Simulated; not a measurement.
Input file for the program: U-CCSD(T)/cc-pVDZ on CHF3 (SMILES FC(F)F), a point of a bond scan (R = 3.083 Å).

Input for the program:
```yaml
crystal:
  periodic: [false, false, false]
  atoms:
    - {symbol: F, position_ang: [2.55351536, -1.38192321, -0.67559134]}
    - {symbol: C, position_ang: [0.00642121, 0.02741019, 0.33826931]}
    - {symbol: F, position_ang: [-1.05857462, -0.68586080, -0.05315646]}
    - {symbol: F, position_ang: [-0.06256475, 1.24010295, -0.22812539]}
    - {symbol: H, position_ang: [0.02704591, 0.11545069, 1.42477780]}
basis:
  gaussian:
    orbitals: cc-pVDZ
correlation: {method: ccsd_t, electrons: outside_noble_gas}
scf: {omitted_lower_state_checks: [cluster_reference]}
magnetization: {spin_polarized: true, initial_magnetization: 0}
```

Task: Predict the final total energy.

Result: -337.3140 hartree (reference determinant -336.6505, T1 diagnostic 0.020). Its determinant has ⟨S²⟩ = 1.00, a mixture of spin states.

Task: How many basis functions does it have, and what does it roughly cost on one machine?

Result: 61 functions; roughly 20 core-seconds.
